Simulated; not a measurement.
Here is the structure after relaxation of a bicrystal:

```
W
1.0
   13.12702     0.00000     0.00000
    0.00000     3.18377     0.00000
    0.00000     0.00000    16.77848
W
42
Direct
  0.98481   0.00000   0.00000
  0.63274   0.50000   0.00000
  0.22950   0.00000   0.00000
  0.84664   0.50000   0.07676
  0.47514   0.00000   0.07593
  0.08903   0.50000   0.09813
  0.70326   0.00000   0.13091
  0.32085   0.50000   0.12915
  0.94283   0.00000   0.18270
  0.55823   0.50000   0.19070
  0.17633   0.00000   0.20875
  0.79641   0.50000   0.25077
  0.40946   0.00000   0.24923
  0.02955   0.50000   0.29125
  0.64764   0.00000   0.30930
  0.26305   0.50000   0.31730
  0.88502   0.00000   0.37085
  0.50262   0.50000   0.36909
  0.11684   0.00000   0.40187
  0.73074   0.50000   0.42407
  0.35923   0.00000   0.42324
  0.97638   0.50000   0.50000
  0.57313   0.00000   0.50000
  0.22107   0.50000   0.50000
  0.84664   0.50000   0.92324
  0.47514   0.00000   0.92407
  0.08903   0.50000   0.90187
  0.70326   0.00000   0.86909
  0.32085   0.50000   0.87085
  0.94283   0.00000   0.81730
  0.55823   0.50000   0.80930
  0.17633   0.00000   0.79125
  0.79641   0.50000   0.74923
  0.40946   0.00000   0.75077
  0.02955   0.50000   0.70875
  0.64764   0.00000   0.69070
  0.26305   0.50000   0.68270
  0.88502   0.00000   0.62915
  0.50262   0.50000   0.63091
  0.11684   0.00000   0.59813
  0.73074   0.50000   0.57593
  0.35923   0.00000   0.57676
```

Neutral model bicrystal of 42 atoms with two boundaries 8.389 Å apart; in-plane vectors held at the bulk lattice, atoms and the length along the normal relaxed; energies against the perfect crystal on the same in-plane k-mesh, with unlike sampling along the normal. The start was the one ranked first by a machine-learned potential among up to 14. The relaxation kept the symmetry of its start, so a lower minimum of less symmetry isn't excluded. k-points: Γ-centred 3×10×2 mesh; occupations: Fermi-Dirac, 0.10 eV; spin polarisation not allowed. Spin-orbit coupling is left out.

Q: Give the boundary energy and excess volume by PBE.

A: 
- boundary energy (mean of the two boundaries) = 2.42 J/m²
- excess volume per area = about 0.3 Å
